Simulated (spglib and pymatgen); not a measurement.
**Bi(BO2)3 structure problem**

Bi(BO$_{2}$)$_{3}$: orthorhombic, a = 18.4453 Å, b = 4.4561 Å, c = 4.2855 Å, α = 90.00°, β = 90.00°, γ = 90.00°.

Question: Give the spacings of the planes (221) and (-1 0 2) and the angle between them.

Answer: d(221) = 1.933 Å, d(-1 0 2) = 2.128 Å, angle between normals 64.9°; both lie in the zone [4 -5 2].

Question: Give the spacings of the planes (-2 3 -1) and (-2 1 1) and the angle between them.

Answer: d(-2 3 -1) = 1.387 Å, d(-2 1 1) = 2.929 Å, angle between normals 63.9°; both lie in the zone [111].

Question: Give the spacings of the planes (332) and (3 -2 3) and the angle between them.

Answer: d(332) = 1.197 Å, d(3 -2 3) = 1.180 Å, angle between normals 85.9°; both lie in the zone [13 -3 -15].

Structure: Materials Project mp-554718, relaxed with DFT. Worked out with spglib and pymatgen to 0.01 Å.
